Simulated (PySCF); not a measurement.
Gas-phase reaction: CrO3 + Cl2 = CrO2Cl2 + O

Method: PySCF energies plus ideal-gas RRHO corrections (1 bar). † marks an energy on the PBE0/def2-TZVP geometry and frequencies; other levels use their own. 6-31G* has spherical d functions here. Open shells (unrestricted): O (multiplicity 3); the rest are closed-shell singlets. Spin-orbit splitting is ignored; it lowers the true energy and changes the entropy of O. B3LYP is the form with VWN-RPA correlation. Strong static correlation: CrO3.

M06-2X/def2-TZVP† gives ΔH°(298 K) = 17 kJ.

Task: What do BLYP/def2-TZVP†, PBE0/def2-TZVP, B3LYP/6-31G* give?

Result: BLYP/def2-TZVP†: 65 kJ; PBE0/def2-TZVP: 16 kJ; B3LYP/6-31G*: 17 kJ. For scale, ΔH°(298 K) is 17 kJ at this level, 26 kJ at ωB97M-V/def2-TZVP†, and runs from -203 to 201 kJ over the 20 levels computed.
